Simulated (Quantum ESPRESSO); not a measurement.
```
Ca3PSb
1.0
    5.38244     0.00000     0.00000
    0.00000     5.38244     0.00000
    0.00000     0.00000     5.38244
Ca Sb P
3 1 1
Cartesian
  0.00000   2.69122   2.69122
  2.69122   0.00000   2.69122
  2.69122   2.69122   0.00000
  0.00000   0.00000   0.00000
  2.69122   2.69122   2.69122
```
The geometry is a computed Materials Project entry, not a measured one. It is Ca3SbP in Pm-3m; whether this form has been observed was not checked. Stability against distortions was not tested.

A lattice sum over point charges, one formal value an element (Ca +2, Sb -3, P -3), with no Sternheimer factor, costs far less than a self-consistent run. Taken along the main axis of each site's self-consistent tensor, it gives:

| site | V along that axis, point charges (a.u.) |
|---|---|
| Ca (atoms 1, 2, 3) | -0.045 |

### Question
How do the values of the PAW reconstruction of the field gradient on a scalar-relativistic PBE ground state (a modified build of Quantum ESPRESSO, JTH datasets) compare?

### Answer
```csv
site,"Vzz, PAW (a.u.)",PAW over point charges
Ca,-0.837,19
```
  Cores are frozen. Ca had no test against all-electron runs.
